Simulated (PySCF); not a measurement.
Gas-phase reaction: CH3SH + 2 C3H4 (propyne) ⇌ CS + 2 C3H6 (propylene)

Energies from PySCF, thermal terms from the rigid-rotor harmonic-oscillator model, ideal gas at 1 bar. † marks an energy on the PBE0/def2-TZVP geometry and frequencies; other levels use their own. CCSD(T) freezes the core. 6-31G* has spherical d functions here. All species are closed-shell singlets. B3LYP is the form with VWN-RPA correlation. CCSD(T) isn't extrapolated to the basis-set limit. Warning, large T1 diagnostic: CS (CCSD(T)/def2-TZVPP†).

```
level                ΔH°(298 K), kJ
-------------------  --------------
B3LYP/6-31G*                    ___
BLYP/def2-TZVP†                 ___
CCSD(T)/def2-TZVPP†             -39
PBE0/def2-TZVP                  -16
ωB97M-V/def2-TZVP†              -26
```

**Question.** What belongs in the gaps?

**Answer.** 
- B3LYP/6-31G*, ΔH°(298 K), kJ: -40
- BLYP/def2-TZVP†, ΔH°(298 K), kJ: -26
